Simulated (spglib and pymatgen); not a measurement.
Here is the system:

```yaml
crystal:
  lattice:
    - [7.04472, 0.00000, 0.00000]
    - [0.00000, 4.41961, 0.00000]
    - [0.00000, 0.00000, 8.02584]
  atoms:
    - { symbol: Ce, position: [0.53345, 0.25000, 0.19520] }
    - { symbol: Ce, position: [0.46655, 0.75000, 0.80480] }
    - { symbol: Ce, position: [0.96655, 0.75000, 0.69520] }
    - { symbol: Ce, position: [0.03345, 0.25000, 0.30480] }
    - { symbol: Zn, position: [0.15201, 0.25000, 0.93096] }
    - { symbol: Zn, position: [0.84799, 0.75000, 0.06904] }
    - { symbol: Zn, position: [0.34799, 0.75000, 0.43096] }
    - { symbol: Zn, position: [0.65201, 0.25000, 0.56904] }
    - { symbol: Pd, position: [0.73212, 0.75000, 0.39287] }
    - { symbol: Pd, position: [0.26788, 0.25000, 0.60713] }
    - { symbol: Pd, position: [0.76788, 0.25000, 0.89287] }
    - { symbol: Pd, position: [0.23212, 0.75000, 0.10713] }
```

**Question.** Find the space group, the conventional cell and the occupied Wyckoff positions.

**Answer.** Orthorhombic, point group mmm, Pearson symbol oP12; the primitive cell holds 12 atoms. Sites, in one of the equivalent choices of origin:

Space group Pnma (No. 62); a = 7.045 Å, b = 4.420 Å, c = 8.026 Å, α = 90.00°, β = 90.00°, γ = 90.00°

| atom | site | symmetry | x | y | z |
|---|---|---|---|---|---|
| Ce | 4c | .m. | 0.0334 | 0.2500 | 0.3048 |
| Zn | 4c | .m. | 0.1520 | 0.2500 | 0.9310 |
| Pd | 4c | .m. | 0.2321 | 0.7500 | 0.1071 |

The structure is the DFT-relaxed one (GGA, GGA+U or r2SCAN) of Materials Project entry mp-13381. Analysis: spglib and pymatgen, 0.01 Å.
